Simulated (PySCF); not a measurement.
Gas-phase reaction: 2 B + NH2 + 3 HCl ⇌ BCl3.NH3 + BH2

Energies from PySCF, thermal terms from the rigid-rotor harmonic-oscillator model, ideal gas at 1 bar. S°(298 K) at PBE0/def2-TZVP differs from the NASA 1993 table for BH2 (+14 J/mol/K); whether the harmonic model or the table's entry is off was not settled. † marks an energy on the PBE0/def2-TZVP geometry and frequencies; other levels use their own. Open shells (unrestricted): B (multiplicity 2, electronic degeneracy 6), NH2 (multiplicity 2), BH2 (multiplicity 2); the rest are closed-shell singlets. Spin-orbit splitting is ignored; it lowers the true energy and changes the entropy of B. Adducts (BCl3.NH3) have no counterpoise correction, and HF, PBE, BLYP, B3LYP and PBE0 lack dispersion. BCl3.NH3: computed as isolated molecules; such fragments, hydroxides, amides, oligomers or adducts are transient or little studied in the gas. The harmonic model lacks anharmonicity and excited electronic states, which grow with temperature; levels with a mode under 35 cm⁻¹ are left out. Internal rotation in BCl3.NH3 is treated as a harmonic vibration of one conformer, which makes the entropy rough.

ΔH° and ΔS° at 298 K: M06-2X/def2-TZVP† -1335 kJ, -537 J/K; PBE/def2-SVP -1402 kJ, -532 J/K; PBE0/def2-QZVP† -1314 kJ, -537 J/K.

Problem. With the heat capacities included, give log10 K (1 bar) at 600, 1000, 1400, 1600, 1800 K from M06-2X/def2-TZVP†, PBE/def2-SVP, PBE0/def2-QZVP†.

Solution. 
```tsv
T (K)	M06-2X/def2-TZVP†	PBE/def2-SVP	PBE0/def2-QZVP†
600	88.0	94.1	86.1
1000	41.4	45.2	40.3
1400	21.6	24.4	20.7
1600	15.4	17.9	14.7
1800	10.6	12.9	10.0
```
